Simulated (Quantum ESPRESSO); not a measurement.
```yaml
crystal:
  lattice:
    - [0.00000, 4.43667, 4.43667]
    - [4.43667, 0.00000, 4.43667]
    - [4.43667, 4.43667, 0.00000]
  atoms:
    - { symbol: Cs, position: [0.75000, 0.75000, 0.75000] }
    - { symbol: Cs, position: [0.25000, 0.25000, 0.25000] }
    - { symbol: Na, position: [0.50000, 0.50000, 0.50000] }
    - { symbol: In, position: [0.00000, 0.00000, 0.00000] }
    - { symbol: F, position: [0.76350, 0.23650, 0.23650] }
    - { symbol: F, position: [0.23650, 0.76350, 0.76350] }
    - { symbol: F, position: [0.23650, 0.76350, 0.23650] }
    - { symbol: F, position: [0.76350, 0.23650, 0.76350] }
    - { symbol: F, position: [0.23650, 0.23650, 0.76350] }
    - { symbol: F, position: [0.76350, 0.76350, 0.23650] }
```
Geometry: a computed entry of the Materials Project; it was not checked against measured cells. It is Cs2NaInF6 in Fm-3m; whether this form has been observed was not checked. Stability against distortions was not tested.

A lattice sum over point charges, one formal value an element (Cs +1, Na +1, In +3, F -1), with no Sternheimer factor, costs far less than a self-consistent run. Taken along the main axis of each site's self-consistent tensor, it gives:

```json
[
 {"site": "F (atoms 5, 6, 7, 8, 9, 10)", "V along that axis, point charges (a.u.)": "0.083"}
]
```

Problem. How do the values of PBE PAW (JTH datasets; density from pw.x of a modified build of Quantum ESPRESSO, gradients reconstructed from it by a script) compare?

Solution. 
| site | Vzz, PAW (a.u.) | PAW over point charges |
|---|---|---|
| F | 0.857 | 10 |
  Cores are frozen. Against all-electron runs on small test molecules, this scheme's |Vzz| missed by −6 to +4 % (−29 % in KF) on F.
